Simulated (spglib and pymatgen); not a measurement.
**SbAsRh structure problem**

```yaml
crystal:
  lattice:
    - [6.38353, 0.00000, 0.00000]
    - [0.00000, 6.35135, 0.00000]
    - [-2.69489, 0.00000, 5.84170]
  atoms:
    - { symbol: Sb, position: [0.15526, 0.37096, 0.36632] }
    - { symbol: Sb, position: [0.84474, 0.62904, 0.63368] }
    - { symbol: Sb, position: [0.84474, 0.87096, 0.13368] }
    - { symbol: Sb, position: [0.15526, 0.12904, 0.86632] }
    - { symbol: As, position: [0.34779, 0.63677, 0.17493] }
    - { symbol: As, position: [0.65221, 0.36323, 0.82507] }
    - { symbol: As, position: [0.65221, 0.13677, 0.32507] }
    - { symbol: As, position: [0.34779, 0.86323, 0.67493] }
    - { symbol: Rh, position: [0.28483, 0.99195, 0.29403] }
    - { symbol: Rh, position: [0.71517, 0.00805, 0.70597] }
    - { symbol: Rh, position: [0.71517, 0.49195, 0.20597] }
    - { symbol: Rh, position: [0.28483, 0.50805, 0.79403] }
```

**Question.** Find the space group, the conventional cell and the occupied Wyckoff positions.

**Answer.** Monoclinic, point group 2/m, Pearson symbol mP12; the primitive cell holds 12 atoms. Sites, in one of the equivalent choices of origin:

Space group P2₁/c (No. 14); a = 6.384 Å, b = 6.351 Å, c = 6.433 Å, α = γ = 90.00°, β = 114.76°

| atom | site | symmetry | x | y | z |
|---|---|---|---|---|---|
| Sb | 4e | 1 | 0.1553 | 0.3710 | 0.3663 |
| As | 4e | 1 | 0.6522 | 0.1368 | 0.3251 |
| Rh | 4e | 1 | 0.7152 | 0.4920 | 0.2060 |

The structure is the DFT-relaxed one (GGA, GGA+U or r2SCAN) of Materials Project entry mp-1219478. Worked out with spglib and pymatgen to 0.01 Å.
